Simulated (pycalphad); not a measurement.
Computed with pycalphad from the COST 507 light-alloy database (1999), at 1 atm. No gas phase is included, though pure Zn would boil below 1177 °C. The data set is of 1999 and partly superseded. Diffusion is slow at the low end, where real alloys seldom reach equilibrium.

Molar enthalpy of Cu-25.7Zn (wt.%) in equilibrium (SER reference):

```json
[
 {"T (°C)": "1177", "H (kJ/mol)": "37.67", "phases": "liquid"},
 {"T (°C)": "1127", "H (kJ/mol)": "36.10", "phases": "liquid"},
 {"T (°C)": "1077", "H (kJ/mol)": "34.53", "phases": "liquid"},
 {"T (°C)": "1027", "H (kJ/mol)": "32.97", "phases": "liquid"},
 {"T (°C)": "977", "H (kJ/mol)": "31.43", "phases": "liquid"},
 {"T (°C)": "927", "H (kJ/mol)": "18.50", "phases": "fcc"},
 {"T (°C)": "877", "H (kJ/mol)": "17.02", "phases": "fcc"},
 {"T (°C)": "827", "H (kJ/mol)": "15.54", "phases": "fcc"},
 {"T (°C)": "777", "H (kJ/mol)": "14.06", "phases": "fcc"},
 {"T (°C)": "727", "H (kJ/mol)": "12.60", "phases": "fcc"},
 {"T (°C)": "677", "H (kJ/mol)": "11.14", "phases": "fcc"},
 {"T (°C)": "627", "H (kJ/mol)": "9.69", "phases": "fcc"},
 {"T (°C)": "577", "H (kJ/mol)": "8.25", "phases": "fcc"},
 {"T (°C)": "527", "H (kJ/mol)": "6.81", "phases": "fcc"},
 {"T (°C)": "477", "H (kJ/mol)": "5.39", "phases": "fcc"},
 {"T (°C)": "427", "H (kJ/mol)": "3.99", "phases": "fcc"},
 {"T (°C)": "377", "H (kJ/mol)": "2.60", "phases": "fcc"},
 {"T (°C)": "327", "H (kJ/mol)": "1.24", "phases": "fcc"},
 {"T (°C)": "277", "H (kJ/mol)": "-0.11", "phases": "fcc"},
 {"T (°C)": "227", "H (kJ/mol)": "-1.44", "phases": "fcc"},
 {"T (°C)": "177", "H (kJ/mol)": "-2.76", "phases": "fcc"},
 {"T (°C)": "127", "H (kJ/mol)": "-4.05", "phases": "fcc"},
 {"T (°C)": "77", "H (kJ/mol)": "-5.32", "phases": "fcc"}
]
```

Cooling from 977 °C to 927 °C, across the freezing range, releases 12.9 kJ/mol, or 202 J/g. The slope is 31 J/(mol K) in the liquid and 30 J/(mol K) just below the solidus, where it includes any heat of precipitation. Liquidus 973 °C, solidus 945 °C. Changes were sought between steps of 50 K, so a narrower field can be missed.
